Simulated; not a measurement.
# Convergence study of the plane-wave cutoff for Mg₃Sb₂ (P3m1, 5 atoms in the cell)

```yaml
crystal:
  lattice:
    - [2.27316, -3.93723, 0.00000]
    - [2.27316, 3.93723, 0.00000]
    - [0.00000, 0.00000, 7.20831]
  atoms:
    - { symbol: Mg, position: [0.00000, 0.00000, 0.00694] }
    - { symbol: Mg, position: [0.33333, 0.66667, 0.63400] }
    - { symbol: Mg, position: [0.66667, 0.33333, 0.36600] }
    - { symbol: Sb, position: [0.33333, 0.66667, 0.22800] }
    - { symbol: Sb, position: [0.66667, 0.33333, 0.77200] }
```

Computed with PBE (plane waves, PAW).

Base settings: basis.ecutwfc = 420 eV; kpoints.mp_grid.grid = 5 5 3; hamiltonian.xc = pbe; hamiltonian.pseudopotentials = {kind: paw} (the program's default PAW files); scf.occupations.method = fermi_dirac; scf.occupations.width = 0.02 eV.

The second cell is the first with its lattice scaled by 0.98.

The mesh stays at the base's, so the ladder's end is converged at best in this setting alone.

The first pressure column holds the program's estimate of the finite-basis (Pulay) stress, which hides part of the cutoff error; the other is without it.

Only quantities that move along the ladder and can be compared are tabulated.

The count of work is k-points × plane waves × bands × iterations; it is no time. 

The starting cell has typed, rounded lattice constants, without a prior relaxation at this level. Its lattice was rescaled by up to half a per cent. One atom was moved a little off its site on purpose.

```csv
basis.ecutwfc,free energy less the last step's (meV/atom),energy of the compressed cell less the first (meV/atom),pressure (GPa),pressure without the Pulay estimate (GPa),largest difference of a force vector from the last step's (eV/Å),count of work / last
145 eV,49909.93,419.19,13.40,-1164.18,3.287,0.071
170 eV,18557.87,-420.31,0.63,-534.43,0.654,0.075
190 eV,7865.16,91.50,1.72,-258.82,0.231,0.081
210 eV,3405.16,34.47,1.60,-125.00,0.240,0.096
230 eV,1430.76,46.93,1.77,-57.91,0.081,0.096
250 eV,587.85,30.27,1.59,-25.86,0.062,0.10
295 eV,68.41,29.95,1.60,-2.70,0.002,0.14
335 eV,7.49,30.35,1.57,0.98,0.001,0.19
380 eV,1.15,30.37,1.57,1.54,0.001,0.23
420 eV,0.77,30.35,1.56,1.55,0.000,0.27
460 eV,0.39,30.35,1.56,1.55,0.000,0.30
505 eV,0.16,30.34,1.56,1.56,0.000,0.36
565 eV,0.10,30.34,1.56,1.56,0.000,0.42
630 eV,0.07,30.33,1.56,1.56,0.000,0.50
735 eV,0.05,30.33,1.56,1.56,0.000,0.62
840 eV,0.03,30.33,1.56,1.56,0.000,0.76
1010 eV,0.00,30.33,1.56,1.56,0.000,1.0
```

Coarsest basis.ecutwfc that holds the forces within 0.01 eV/Å of the last step, with all finer ones: 295 eV, at 0.14 of the last step's count of work; the step before is off by 0.062 eV/Å.

Coarsest basis.ecutwfc that holds the free energy within 5 meV/atom of the last step, with all finer ones: 380 eV, at 0.23 of the last step's count of work; the step before is off by 7.5 meV/atom.

Coarsest basis.ecutwfc that holds the energy of the compressed cell less the first within 1 meV/atom of the last step, with all finer ones: 250 eV, at 0.10 of the last step's count of work; the step before is off by 17 meV/atom.

The energy difference between the two cells stays within 1 meV/atom of the last step's from 250 eV on, the total only from 420 eV on: much of the error is common to both cells and cancels.

At the lowest cutoff the pressure without the Pulay estimate lies 1170 GPa under the last step's, the usual sign of Pulay stress in an incomplete plane-wave basis.

Keys are those of the program.
